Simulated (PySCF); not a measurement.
Gas-phase reaction: ZnCl2 + F2 → ZnF2 + 2 Cl

Computed with PySCF and rigid-rotor harmonic-oscillator thermochemistry at 1 bar. † marks an energy on the PBE0/def2-TZVP geometry and frequencies. MP2 freezes the core. Open shells (unrestricted): Cl (multiplicity 2, electronic degeneracy 6); the rest are closed-shell singlets. Spin-orbit splitting is ignored; it lowers the true energy and changes the entropy of Cl. Zn: all electrons, no relativistic terms. MP2 isn't extrapolated to the basis-set limit; its ΔH°(298 K) is -34.6 kJ in def2-SVP and -6.3 kJ in def2-TZVPP. The harmonic model lacks anharmonicity and excited electronic states, which grow with temperature; levels with a mode under 35 cm⁻¹ are left out. Soft modes under 120 cm⁻¹ make the harmonic entropy rough for ZnCl2.

ΔH° and ΔS° at 298 K: M06-2X/def2-TZVP† 12 kJ, 111 J/K; MP2/def2-TZVPP† -6 kJ, 111 J/K; PBE/def2-TZVP† 50 kJ, 111 J/K.

**Question.** With the heat capacities included, give log10 K (1 bar) at 500, 1000, 1200, 1600, 1800 K from M06-2X/def2-TZVP†, MP2/def2-TZVPP†, PBE/def2-TZVP†.

**Answer.** 
| T (K) | M06-2X/def2-TZVP† | MP2/def2-TZVPP† | PBE/def2-TZVP† |
|---|---|---|---|
| 500 | 4.6 | 6.5 | 0.6 |
| 1000 | 5.3 | 6.3 | 3.3 |
| 1200 | 5.5 | 6.3 | 3.8 |
| 1600 | 5.7 | 6.3 | 4.4 |
| 1800 | 5.7 | 6.3 | 4.6 |
